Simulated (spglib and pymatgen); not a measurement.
Simulated powder pattern, Cu Kα, λ = 1.54184 Å (kinematic, ideal powder, no thermal factors, no anomalous dispersion; the 14 strongest lines at most, above 1 %, up to 2θ = 90°):

```csv
2θ (°),I/Imax (%)
14.10,93
27.83,26
31.32,100
40.19,70
49.23,29
51.47,22
52.17,26
59.51,16
65.35,17
67.54,8.8
74.55,9.0
80.13,14
80.77,14
85.98,17
```

Problem. Which structure gives this pattern?
A. PtSeS, P3m1 (No. 156), a = b = 3.6825 Å, c = 5.4264 Å, α = β = 90.00°, γ = 120.00°
B. Zn2SeS, P-4m2 (No. 115), a = b = 3.9093 Å, c = 5.5221 Å, α = β = γ = 90.00°
C. SnSeS, P3m1 (No. 156), a = b = 3.7602 Å, c = 6.3640 Å, α = β = 90.00°, γ = 120.00°
D. HfSeS, P3m1 (No. 156), a = b = 3.7020 Å, c = 6.2832 Å, α = β = 90.00°, γ = 120.00°

Solution. D, HfSeS, P3m1 (No. 156), a = b = 3.7020 Å, c = 6.2832 Å, α = β = 90.00°, γ = 120.00°

Other candidates: SnSeS, DFT-relaxed, Materials Project mp-1218912; Zn2SeS, DFT-relaxed, Materials Project mp-1215430; PtSeS, DFT-relaxed, Materials Project mp-1219720.

Structure: Materials Project mp-1224282, relaxed with DFT. By spglib and pymatgen, symprec 0.01 Å.
